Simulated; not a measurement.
This concerns the strain energy of GaP, cell A over cell B. The value is E(A) − E(B), in meV per atom.

A: GaP (wurtzite, P6₃mc), 4 atoms in the cell, strained: lattice held at the given values; this is a cell whose start was taken from, or built on, an entry of a structure database, and that this text hasn't matched to a measured one, k-point mesh 9×9×5 on the run's own vectors.
```
GaP
1.0
    3.99539     0.00000     0.00000
   -1.99769     3.46011     0.00000
    0.00000     0.00000     6.20627
Ga P
2 2
Direct
  0.66667   0.33333   0.49614
  0.33333   0.66667   0.99614
  0.66667   0.33333   0.87786
  0.33333   0.66667   0.37786
```

B: GaP (wurtzite, P6₃mc), 4 atoms in the cell, strained: lattice held at the given values; this is a cell whose start was taken from, or built on, an entry of a structure database, and that this text hasn't matched to a measured one, k-point mesh 9×9×5 on the run's own vectors.
```yaml
crystal:
  lattice:
    - [3.84172, 0.00000, 0.00000]
    - [-1.92086, 3.32703, 0.00000]
    - [0.00000, 0.00000, 6.33293]
  atoms:
    - { symbol: Ga, position: [0.66667, 0.33333, 0.50005] }
    - { symbol: Ga, position: [0.33333, 0.66667, 0.00005] }
    - { symbol: P, position: [0.66667, 0.33333, 0.87395] }
    - { symbol: P, position: [0.33333, 0.66667, 0.37395] }
```

Plane-wave PAW calculations with the program, its default PAW set, cutoff 420 eV, 500 eV for r2SCAN. The structures are at rest with PBE, within the held lattices; other levels are single points on them. HSE06 runs on coarser k-point meshes, mended by the PBE difference between the two meshes. Neutral cells; Fermi-Dirac smearing of at most 0.05 eV in the solids, energies taken to zero width. The lattices are those relaxed with PBE or held as stated, so at other levels the solids can be strained, which adds to the spread. A dispersion term (D3(BJ), or D4 for r2SCAN) was computed beside these levels and is taken off wherever the name lacks it. The PAW files were made for PBE and serve at the other functionals too. Space groups of crystals are read within 0.01 Å. Static lattices, no vibrational contributions.

Predict the value from r2SCAN.

40 meV/atom for A less B, so GaP (wurtzite, P6₃mc) (B) lies lower.

List the value at the remaining levels and say how far they part.


| Method | value (meV/atom) | less r2SCAN |
|---|---|---|
| PBE | 19 | -21 |
| HSE06 | 35 | -5 |

The levels shown span 21 meV/atom, from PBE (19) to r2SCAN (40).
